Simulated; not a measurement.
**Armchair ribbons of C (graphene), H-ended edges, N mod 3 = 0: gap against width**

All values below come from PBE (plane waves to 420 eV, PAW).

Model cells with vacuum, atoms relaxed in the symmetry of the start, period relaxed; no spin polarisation, no spin-orbit coupling. N counts the dimer lines; w is the distance of the outer atoms as cut. All 7 runs at hand. Cells whose bonds changed on relaxing and cells without a resolved gap are not counted.

```csv
cell,w (Å),Kohn-Sham gap (eV),fit,residual
C6H4,2.47,1.88,1.90,-0.02
C12H4,6.17,1.14,1.13,0.01
C18H4,9.87,0.82,0.81,0.01
C36H4,20.97,0.45,0.43,0.02
C42H4,24.67,0.39,0.38,0.01
C48H4,28.37,0.35,0.33,0.02
```

Least squares on these 6 rows with b/(w + 3 Å) gives b = 10.39; the standard error (residuals over rows less coefficients) is 0.017 eV. It is the least of the forms tried; the others: b/(w + 1 Å), 0.154 eV; a + b/w, 0.127 eV; a + b/w^1.5, 0.204 eV.

One run of the series is withheld: C24H4, w (Å) 13.57. What does the fit predict for it, and what does the run give?

The fit gives 0.63 eV; the run gives 0.64 eV. The fit is low by 0.01 eV, a miss in the last digit.
